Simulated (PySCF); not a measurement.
Gas-phase reaction: 2 HPO3 = 2 PH + 3 O2

Method: PySCF energies plus ideal-gas RRHO corrections (1 bar). † marks an energy on the PBE0/def2-TZVP geometry and frequencies; other levels use their own. CCSD(T) freezes the core. Open shells (unrestricted): PH (multiplicity 3), O2 (multiplicity 3); the rest are closed-shell singlets. HPO3: computed as isolated molecules; such fragments, hydroxides, amides, oligomers or adducts are transient or little studied in the gas. CCSD(T) isn't extrapolated to the basis-set limit; its ΔH°(298 K) is 1447.0 kJ in def2-SVP and 1789.4 kJ in def2-TZVPP. The harmonic model lacks anharmonicity and excited electronic states, which grow with temperature; levels with a mode under 35 cm⁻¹ are left out. Internal rotation in HPO3 is treated as a harmonic vibration of one conformer, which makes the entropy rough.

```csv
level,"ΔE electronic, kJ","ΔH°(298 K), kJ","ΔS°(298 K), J/K","ΔG°(2500 K), kJ"
CCSD(T)/def2-SVP†,1494,1447,448,344
M06-2X/def2-TZVP†,1868,1821,448,718
PBE/def2-TZVP†,1769,1722,448,618
PBE0/def2-TZVP,1772,1725,448,622
ωB97X-V/def2-TZVP†,1818,1771,448,668
```
ΔH° is lowest at CCSD(T)/def2-SVP† and highest at M06-2X/def2-TZVP†. No reference value is set beside these.
